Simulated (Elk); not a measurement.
# Collinear magnetic orders of GdSiRu with Elk, part 2 of 2

A self-consistent run ends on one state, which hangs on the start. Several orders of GdSiRu are started in Elk and their energies compared.

Elk 11.2.3 (patched build); PBE with U = 6.00 eV on Gd f; all-electron APW+lo, Dirac cores, scalar-relativistic bands.

So far. Step 2 (Run 1 (ferro ++)): After 26 cycles the largest moment stands at 7.27 μB.

### Step 3. Start 2: antiferro +-

An opposed order shows whether the pairs that it reverses prefer unlike signs.

Input file elk.in:

```
tasks
  0

xctype
  20

rgkmax
  7.0

nempty
  8

swidth
  0.001837

reducebf
  0.6

epsengy
  1e-05

maxscl
  100

lmaxi
  3

lmaxo
  10

lmaxapw
  10

spinpol
  .true.

sppath
  './'

avec
  7.88582711806 0.00000000000 0.00000000000
  0.00000000000 7.88582711806 0.00000000000
  0.00000000000 0.00000000000 12.44573625679

atoms
  3
  'Gd.in'
  2
  0.5000000000 0.0000000000 0.6790000000   0.000000 0.000000 -0.500000
  0.0000000000 0.5000000000 0.3210000000   0.000000 0.000000 0.500000
  'Si.in'
  2
  0.5000000000 0.0000000000 0.1750000000   0.000000 0.000000 0.000000
  0.0000000000 0.5000000000 0.8250000000   0.000000 0.000000 0.000000
  'Ru.in'
  2
  0.0000000000 0.0000000000 0.0000000000   0.000000 0.000000 0.000000
  0.5000000000 0.5000000000 0.0000000000   0.000000 0.000000 0.000000

ngridk
  8 8 8

dft+u
  1 1
  1 3 0.220496 0.000000
```

Launch:

```bash
$ OMP_NUM_THREADS=16 elk
```

Numbers of over 12 decimals in the logs are rounded to 6 here.

Log:

```text
Warning(init1): few empty states an atom for a second variation :    8.000000000
 they are its basis, with spin, DFT+U, afieldc (12 by default), in Hartree-Fock and RDMFT; 30 and more for pressures
Warning(gndstate): core states of species 2 leak from the muffin-tin :   0.3040266406E-02

--- INFO.OUT ---
┌─────────────────────────┐
│ Elk code version 11.2.3 │
└─────────────────────────┘

All units are atomic (Hartree, Bohr, etc.)

┌─────────────────────────────────────────────────┐
│ Ground-state run starting from atomic densities │
└─────────────────────────────────────────────────┘

Lattice vectors :
   7.885827118       0.000000000       0.000000000
   0.000000000       7.885827118       0.000000000
   0.000000000       0.000000000       12.44573626

Species : 1 (Gd)
 parameters loaded from : Gd.in
 name : gadolinium
 nuclear charge    :   -64.00000000
 electronic charge :    64.00000000
 atomic mass :    286649.2145
 muffin-tin radius :    2.800000000
 number of radial points in muffin-tin :   1393
 inner part over the whole radius :   0.9992705866E-02
 number on inner part of muffin-tin    :    998
 approximate nuclear radius :   0.9600684756E-04
 number of mesh points to nuclear radius :    511
 atomic positions (lattice), magnetic fields (Cartesian) :
  1 :   0.25000000  0.25000000  0.17900000    0.00000000  0.00000000 -0.50000000
  2 :  -0.25000000 -0.25000000 -0.17900000    0.00000000  0.00000000  0.50000000

Species : 2 (Si)
 parameters loaded from : Si.in
 name : silicon
 nuclear charge    :   -14.00000000
 electronic charge :    14.00000000
 atomic mass :    51196.73458
 muffin-tin radius :    2.041633004
 number of radial points in muffin-tin :    793
 inner part over the whole radius :   0.9934368366E-02
 number on inner part of muffin-tin    :    552
 approximate nuclear radius :   0.5963282101E-04
 number of mesh points to nuclear radius :    247
 atomic positions (lattice), magnetic fields (Cartesian) :
  1 :   0.25000000  0.25000000 -0.32500000    0.00000000  0.00000000  0.00000000
  2 :  -0.25000000 -0.25000000  0.32500000    0.00000000  0.00000000  0.00000000

Species : 3 (Ru)
 parameters loaded from : Ru.in
 name : ruthenium
 nuclear charge    :   -44.00000000
 electronic charge :    44.00000000
 atomic mass :    184239.3393
 muffin-tin radius :    2.412839005
 number of radial points in muffin-tin :   1193
 inner part over the whole radius :   0.9913145530E-02
 number on inner part of muffin-tin    :    847
 approximate nuclear radius :   0.8462081736E-04
 number of mesh points to nuclear radius :    424
 atomic positions (lattice), magnetic fields (Cartesian) :
  1 :  -0.25000000  0.25000000  0.50000000    0.00000000  0.00000000  0.00000000
  2 :   0.25000000 -0.25000000  0.50000000    0.00000000  0.00000000  0.00000000

Total number of atoms per unit cell :    6
Total muffin-tin volume :    372.8786901
 ratio of muffin-tin to unit cell volume :   0.4817841047

Spin treatment :
 spin-polarised
 global magnetic field (Cartesian) :    0.000000000       0.000000000       0.000000000
 collinear magnetisation in z-direction

Number of Bravais lattice symmetries :   16
Number of crystal symmetries         :   16
Crystal has inversion symmetry
Real symmetric eigensolver will be used

k-point grid :      8     8     8
k-point offset :    0.000000000       0.000000000       0.000000000
k-point set is reduced with full crystal symmetry group
Total number of k-points :       75

Muffin-tin radius times maximum |G+k| :    7.000000000
 using average radius
Maximum |G+k| for APW functions       :    2.894766149
Maximum (1/2)|G+k|²                   :    4.189835528
Maximum |G| for potential and density :    12.00000000
Constant for pseudocharge density :    8
 order of it for each species :   15  15  15
 order of it for pair densities of each species (exact exchange by exxq0 0: 19) :   13   5  10
Radial integration step length :    1

G-vector grid sizes :     32    32    48
Number of G-vectors :    22555

Maximum angular momentum used for
 APW functions            :   10
 outer part of muffin-tin :   10
 inner part of muffin-tin :    3

Number of empty states         :     48
Total number of valence states :    174
Total number of core states    :    168

Third-order local-orbitals added for an l without core states : T
Total number of local-orbitals :    112

Exchange-correlation functional :     20     0     0
 Perdew-Burke-Ernzerhof, Phys. Rev. Lett. 77, 3865 (1996)
 gradient requirement :    1
 generalised gradient approximation (GGA)

DFT+U calculation
 fully localised limit (FLL)
 see Phys. Rev. B 52, R5467 (1995)
 species : 1 (Gd), l = 3, U =   0.22049600, J =   0.00000000

Smearing type :    3
 Fermi-Dirac
Smearing width :   0.1837000000E-02
Effective electronic temperature (K) :    580.0787206

Mixing type :    3
 Broyden mixing, J. Phys. A: Math. Gen. 17, L317 (1984)

Kohn-Sham potential initialised from atomic data

┌──────────────────────────────┐
│ Self-consistent loop started │
└──────────────────────────────┘

┌─────────────────┐
│ Loop number : 1 │
└─────────────────┘

Energies :
 Fermi                       :     0.220865
 sum of occupied eigenvalues :     -19625.037124410
 electron kinetic            :      34604.866076707
 core electron kinetic       :      33918.386186593
 Coulomb                     :     -66001.812148321
 Coulomb potential           :     -53163.021746347
 nuclear-nuclear             :     -3127.5332821476
 electron-nuclear            :     -72657.348611518
 Hartree                     :      9783.0697453445
 Madelung                    :     -39420.301275148
 xc potential                :     -1065.7497204909
 xc effective B-field        :     -1.295510
 external B-field            :      0.000000
 exchange                    :     -796.88947912149
 correlation                 :     -13.126859297555
 DFT+U                       :      1.525026
 electron entropic           :    -0.16373527388354E-02
 total energy                :     -32205.439021741
 (external B-field energy excluded from total)

Density of states at Fermi energy :    152.5900592
 (states/Hartree/unit cell)

Estimated indirect band gap :   0.5064369322E-03
 from k-point 23 to k-point 39
Estimated direct band gap   :   0.2403189467E-02
 at k-point 39

Charges :
 core                        :    168.0000000
 valence                     :    76.00000000
 interstitial                :    10.82756747
 muffin-tins (core leakage)
  species : 1 (Gd)
   atom 1                    :    62.03187989     (  0.1002049380E-04)
   atom 2                    :    62.03187989     (  0.1002049380E-04)
  species : 2 (Si)
   atom 1                    :    12.16330145     (  0.3132618345E-02)
   atom 2                    :    12.16330145     (  0.3132618345E-02)
  species : 3 (Ru)
   atom 1                    :    42.39103492     ( -0.1311611086E-06)
   atom 2                    :    42.39103492     ( -0.1311611086E-06)
 total in muffin-tins        :    233.1724325
 total calculated charge     :    243.9937238
 total charge                :    244.0000000
 error                       :   0.6276233748E-02

Moments :
 interstitial                :  -0.1547449426E-16
 muffin-tins
  species : 1 (Gd)
   atom 1                    :    6.903304514
   atom 2                    :   -6.903304514
  species : 2 (Si)
   atom 1                    :   0.9133404812E-02
   atom 2                    :  -0.9133404812E-02
  species : 3 (Ru)
   atom 1                    :   0.1507239742E-20
   atom 2                    :  -0.1507239742E-20
 total in muffin-tins        :    0.000000000
 total moment                :  -0.1547449426E-16

[... earlier loops left out ...]

┌──────────────────┐
│ Loop number : 26 │
└──────────────────┘

Energies :
 Fermi                       :     0.336449
 sum of occupied eigenvalues :     -19605.511679337
 electron kinetic            :      34613.230793575
 core electron kinetic       :      33918.966836875
 Coulomb                     :     -66009.299204278
 Coulomb potential           :     -53160.802928016
 nuclear-nuclear             :     -3127.5332821476
 electron-nuclear            :     -72675.120703330
 Hartree                     :      9793.3547811997
 Madelung                    :     -39428.897740270
 xc potential                :     -1056.5693280345
 xc effective B-field        :     -1.370217
 external B-field            :      0.000000
 exchange                    :     -797.36251126136
 correlation                 :     -13.123313830858
 DFT+U                       :      1.533253
 electron entropic           :    -0.13883003461172E-02
 total energy                :     -32205.022371510
 (external B-field energy excluded from total)

Density of states at Fermi energy :    127.8612829
 (states/Hartree/unit cell)

Estimated indirect band gap :   0.6477307693E-03
 from k-point 57 to k-point 34
Estimated direct band gap   :   0.7644022539E-02
 at k-point 40

Charges :
 core                        :    168.0000000
 valence                     :    76.00000000
 interstitial                :    10.60618613
 muffin-tins (core leakage)
  species : 1 (Gd)
   atom 1                    :    62.09840862     (  0.9716905502E-05)
   atom 2                    :    62.09840862     (  0.9716905502E-05)
  species : 2 (Si)
   atom 1                    :    11.94403764     (  0.3040266406E-02)
   atom 2                    :    11.94403764     (  0.3040266406E-02)
  species : 3 (Ru)
   atom 1                    :    42.65446067     ( -0.1424758409E-06)
   atom 2                    :    42.65446067     ( -0.1424758409E-06)
 total in muffin-tins        :    233.3938139
 total calculated charge     :    243.9939089
 total charge                :    244.0000000
 error                       :   0.6091067306E-02

Moments :
 interstitial                :   0.1522023176E-15
 muffin-tins
  species : 1 (Gd)
   atom 1                    :    7.112416439
   atom 2                    :   -7.112416439
  species : 2 (Si)
   atom 1                    :   0.9693608240E-02
   atom 2                    :  -0.9693608240E-02
  species : 3 (Ru)
   atom 1                    :  -0.1602738726E-19
   atom 2                    :   0.1602738726E-19
 total in muffin-tins        :    0.000000000
 total moment                :   0.1522023176E-15

┌──────────────────────────────┐
│ Self-consistent loop stopped │
└──────────────────────────────┘

Warning : core states of species 2 leak from the muffin-tin :   0.3040266406E-02

Wrote STATE.OUT
```

It took 21 min on 16 threads of Arm Neoverse V1, shared host; peak memory 3.3 GiB.

Spin moment in the muffin-tin sphere by atom:

| atom | spin moment in the muffin-tin sphere (μB) |
| --- | --- |
| Gd1 | 7.11 |
| Gd2 | -7.11 |
| Si3 | 0.01 |
| Si4 | -0.01 |
| Ru5 | 0.00 |
| Ru6 | 0.00 |

This step gave:

* density of states at the Fermi level: 4.699 states/eV/cell
* moment between the spheres: 0 μB
* magnetization: 0 μB
* final state: antiferromagnetic

It lies 46.1 meV a seeded atom over the first start, and its largest moment is 7.11 μB against 7.27 μB.

### Step 4. Start 3: no spin polarisation

A run without seeds gives the energy of the state without moments.

elk.in: that of step 3 with these lines changed.

```diff
@@ -14,5 +14,2 @@
   0.001837
-
-reducebf
-  0.6
 
@@ -33,5 +30,2 @@
 
-spinpol
-  .true.
-
 sppath
@@ -48,4 +42,4 @@
   2
-  0.5000000000 0.0000000000 0.6790000000   0.000000 0.000000 -0.500000
-  0.0000000000 0.5000000000 0.3210000000   0.000000 0.000000 0.500000
+  0.5000000000 0.0000000000 0.6790000000   0.000000 0.000000 0.000000
+  0.0000000000 0.5000000000 0.3210000000   0.000000 0.000000 0.000000
   'Si.in'
```

Launch:

```bash
$ OMP_NUM_THREADS=16 elk
```

Log:

```text
Warning(init1): few empty states an atom for a second variation :    8.000000000
 they are its basis, with spin, DFT+U, afieldc (12 by default), in Hartree-Fock and RDMFT; 30 and more for pressures
Warning(gndstate): failed to reach self-consistency after 100 loops
Warning(gndstate): core states of species 2 leak from the muffin-tin :   0.3057262419E-02

--- INFO.OUT ---
┌─────────────────────────┐
│ Elk code version 11.2.3 │
└─────────────────────────┘

All units are atomic (Hartree, Bohr, etc.)

[...]
atom 2                    :    12.20810721     (  0.3057262419E-02)
  species : 3 (Ru)
   atom 1                    :    44.02563187     ( -0.1416600668E-06)
   atom 2                    :    44.02563187     ( -0.1416600668E-06)
 total in muffin-tins        :    231.5714990
 total calculated charge     :    243.9938673
 total charge                :    244.0000000
[...]
┌──────────────────────────────┐
│ Self-consistent loop stopped │
└──────────────────────────────┘

Warning : core states of species 2 leak from the muffin-tin :   0.3057262419E-02

Wrote STATE.OUT

[key lines of the parts left out:]
total energy                :     -32184.108972759
```

It took 21 min on 16 threads; peak memory 2.4 GiB.

No converged result was reached; the numbers in the log don't describe the system.

The energy still jumps by eV from cycle to cycle: the cycles are not settling, and other mixing or another start is needed.

After 100 loops the RMS change of the potential stands at 3e-01 Ha, and it does not fall steadily.

### Step 5. Ranking

These are free energies at a smearing of 0.05 eV, so its entropy term is in the differences. They are divided by the number of seeded atoms, so that cells of unlike size compare.

Orders:

| start | final state | typed order kept | energy over the lowest (meV a seeded atom) | largest sphere moment (μB) | net moment (μB a primitive cell) | DOS at the Fermi level (states/eV a primitive cell) | mesh matched | CPU time (s) |
| --- | --- | --- | --- | --- | --- | --- | --- | --- |
| ferro ++ | ferromagnetic | yes | 0 | 7.27 | 15.24 | 3.463 | yes | 15766 |
| antiferro +- | antiferromagnetic | yes | 46.15 | 7.112 | 0 | 4.699 | yes | 15402 |

### Step 6. What came out

```yaml
lowest_state_found: ferromagnetic (typed ferro ++)
largest_site_moment: 7.27 μB
next_state: antiferromagnetic, 46.1 meV a seeded atom higher
```

In words: The lowest state found is ferromagnetic, reached from the start ferro ++, with moments up to 7.27 μB. The next state costs 46 meV a seeded atom. 1 start gave no converged result and is missing from the ranking; the run without spin is the one. This is the lowest of 2 finished starts, no proof of the ground state. A measured saturation moment is set beside the cell's net spin moment, without the orbital part, divided by the number of magnetic atoms. The f shell is half filled, so the spin-only picture is fair.

Computed beside measured:

| quantity | measured | PBE with U = 6.00 eV on Gd f |
| --- | --- | --- |
| moment (Gd) (μB) | 6.4 | 7.62 (+19.1 %) |

Measured values from arxiv:1411.4391 (2014).

How well it matches: The moment is off by +19.1 %. No cell relaxation is part of this session.

[Logs and program files are shortened in this print: banners, set-up blocks, solver, clock and traceback lines can be left out without a mark of their own.]

[Logs are printed without paths, hosts, clocks, repeated set-up lines and the standing remarks that a program may print on its own settings, such as how far it seeks lower states.]

[Hosts, paths, dates, database ids (printed as entryN), source tags and the programs' standing remarks are cut or masked in the printed files.]

[Where a cell is said to come from a database of computed structures, the database is the Materials Project.]
